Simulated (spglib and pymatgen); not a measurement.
```yaml
crystal:
  lattice:
    - [8.89291, 0.00000, 0.00000]
    - [-4.44646, 7.70149, 0.00000]
    - [0.00000, 0.00000, 3.48565]
  atoms:
    - { symbol: Li, position: [0.00000, 0.00000, 0.00000] }
    - { symbol: Li, position: [0.33333, 0.66667, 0.50000] }
    - { symbol: Co, position: [0.29230, 0.89730, 0.00000] }
    - { symbol: Co, position: [0.60500, 0.70770, 0.00000] }
    - { symbol: Co, position: [0.10270, 0.39500, 0.00000] }
    - { symbol: Co, position: [0.78470, 0.17500, 0.00000] }
    - { symbol: Co, position: [0.39030, 0.21530, 0.00000] }
    - { symbol: Co, position: [0.82500, 0.60970, 0.00000] }
    - { symbol: Co, position: [0.71830, 0.94600, 0.50000] }
    - { symbol: Co, position: [0.22770, 0.28170, 0.50000] }
    - { symbol: Co, position: [0.05400, 0.77230, 0.50000] }
    - { symbol: Co, position: [0.53590, 0.10410, 0.50000] }
    - { symbol: Co, position: [0.56820, 0.46410, 0.50000] }
    - { symbol: Co, position: [0.89590, 0.43180, 0.50000] }
    - { symbol: P, position: [0.54670, 0.91970, 0.00000] }
    - { symbol: P, position: [0.37300, 0.45330, 0.00000] }
    - { symbol: P, position: [0.08030, 0.62700, 0.00000] }
    - { symbol: P, position: [0.95580, 0.21470, 0.50000] }
    - { symbol: P, position: [0.25890, 0.04420, 0.50000] }
    - { symbol: P, position: [0.78530, 0.74110, 0.50000] }
    - { symbol: P, position: [0.66667, 0.33333, 0.00000] }
```

Question: Give the reciprocal lattice vectors (with 2π) and the volume of the Brillouin zone.

Answer: rows in 1/Å:
```
0.7065  0.4079  0.0000
0.0000  0.8158  0.0000
0.0000  0.0000  1.8026
```

Zone volume 1.039 Å⁻³.

Question: How many irreducible k-points remain of a Γ-centred 4×4×8 mesh, with time reversal?

Answer: 20 of 128.

Question: Give a standard band path and its points in this reciprocal basis.

Answer: One answer among several that fit: the path of Hinuma et al. (seekpath, lattice type hP2): Γ–M, M–K, K–Γ, Γ–A, A–L, L–H, H–A, L–M, H–K.

```csv
point,k1,k2,k3
Γ,0.0000,0.0000,0.0000
M,0.5000,0.0000,0.0000
K,0.3333,0.3333,0.0000
A,0.0000,0.0000,0.5000
L,0.5000,0.0000,0.5000
H,0.3333,0.3333,0.5000
```

The structure is the DFT-relaxed one (GGA, GGA+U or r2SCAN) of Materials Project entry mp-1191829. Analysis: spglib and pymatgen, 0.01 Å.
